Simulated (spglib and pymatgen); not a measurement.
## Tb$_{3}$InS$_{6}$ in P2₁2₁2

Space group P2₁2₁2 (No. 18); a = 13.4708 Å, b = 16.6584 Å, c = 3.8776 Å, α = β = γ = 90.00°

```csv
atom,site,symmetry,x,y,z
Tb,4c,1,0.0367,0.7769,0.2541
Tb,4c,1,0.2533,0.1101,0.7370
Tb,4c,1,0.1909,0.3564,0.2529
In,2b,..2,0.5000,0.0000,0.2466
In,2a,..2,0.0000,0.0000,0.6048
S,4c,1,0.1031,0.0931,0.2315
S,4c,1,0.6928,0.0192,0.2459
S,4c,1,0.3924,0.3850,0.2481
S,4c,1,0.3211,0.2172,0.2412
S,4c,1,0.6149,0.2437,0.2486
S,4c,1,0.0208,0.6055,0.2540
```

**Question.** How many optical modes are there at Γ, of which symmetry, and which show in IR and Raman spectra?

**Answer.** Point group 222, 40 atoms in the primitive cell, 120 modes. Γ = 29A + 29B1 + 31B2 + 31B3. Acoustic: B1 + B2 + B3. IR active: 28B1 + 30B2 + 30B3. Raman active: 29A + 28B1 + 30B2 + 30B3. Silent: none. (Labels as in phonopy's character tables, standard setting.)

The structure is the DFT-relaxed one (GGA, GGA+U or r2SCAN) of Materials Project entry mp-1204721. (spglib and pymatgen; tolerance 0.01 Å.)
